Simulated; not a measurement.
C$_{4}$H$_{13}$N$_{2}$Si, charge +1, singlet, at a GFN2-xTB geometry of the parent state (a state made from the parent by changing its charge); CAM-B3LYP/STO-3G run with an electronic-structure code.

The input:
Input for the program:
```yaml
crystal:
  periodic: [false, false, false]
  atoms:
    - {symbol: C, position_ang: [-1.42356733, -0.50317195, -1.29333983]}
    - {symbol: C, position_ang: [-1.12009437, 0.24583731, 0.00573054]}
    - {symbol: C, position_ang: [-2.00597046, 1.51071663, 0.06140019]}
    - {symbol: C, position_ang: [-1.49765763, -0.65911200, 1.20153993]}
    - {symbol: N, position_ang: [0.25715410, 0.63380709, 0.02608513]}
    - {symbol: Si, position_ang: [1.62594158, -0.47994618, -0.27390115]}
    - {symbol: N, position_ang: [2.98803168, -0.22722780, 0.61603874]}
    - {symbol: H, position_ang: [-1.11288866, 0.10092950, -2.14187383]}
    - {symbol: H, position_ang: [-0.86667504, -1.43359474, -1.31608507]}
    - {symbol: H, position_ang: [-2.49031493, -0.71959030, -1.37558209]}
    - {symbol: H, position_ang: [-3.06485734, 1.25247131, 0.01521644]}
    - {symbol: H, position_ang: [-1.82223855, 2.05877230, 0.98532186]}
    - {symbol: H, position_ang: [-1.76479578, 2.16401320, -0.77502223]}
    - {symbol: H, position_ang: [-0.85044690, -1.53171978, 1.19730539]}
    - {symbol: H, position_ang: [-2.53952171, -0.97984225, 1.14812309]}
    - {symbol: H, position_ang: [-1.34115021, -0.12512472, 2.13871469]}
    - {symbol: H, position_ang: [0.44313845, 1.17268128, 0.86237928]}
    - {symbol: H, position_ang: [1.16617913, -1.87455213, 0.05335027]}
    - {symbol: H, position_ang: [1.59337074, -0.44360310, -1.78593726]}
    - {symbol: H, position_ang: [3.45445700, 0.66673101, 0.48185317]}
basis:
  gaussian:
    orbitals: STO-3G
hamiltonian:
  xc: cam_b3lyp
total_charge: 1
```

What the program printed (banner, timings and long lists left out):

```
Functional definition: CAM-B3LYP
707 factors; integrals over basis functions are off by at most 4.0e-5 eV
294 factors; integrals over basis functions are off by at most 2.2e-6 eV
mean field evaluation 1: about -15015.9820 eV, gradient 3.0e1 eV
mean field evaluation 2: about -14985.3355 eV, gradient 9.2e1 eV
mean field evaluation 4: about -15016.7489 eV, gradient 3.6e1 eV
mean field evaluation 8: about -15020.7642 eV, gradient 2.4e0 eV
mean field evaluation 16: about -15020.7219 eV, gradient 2.1e-2 eV
mean field -15020.72186421 eV, -552.0013470988 hartree, gradient 2.7e-5 eV, S^2 0.000000; 0 other end points of the search recorded, 0 dependent functions left out
reference -15020.72198534 eV, -552.0013515503 hartree; 32, 32 occupied and 20, 20 virtual orbitals, 707 factors
Total energy: -15020.72198534 eV, -552.0013515503 hartree
```
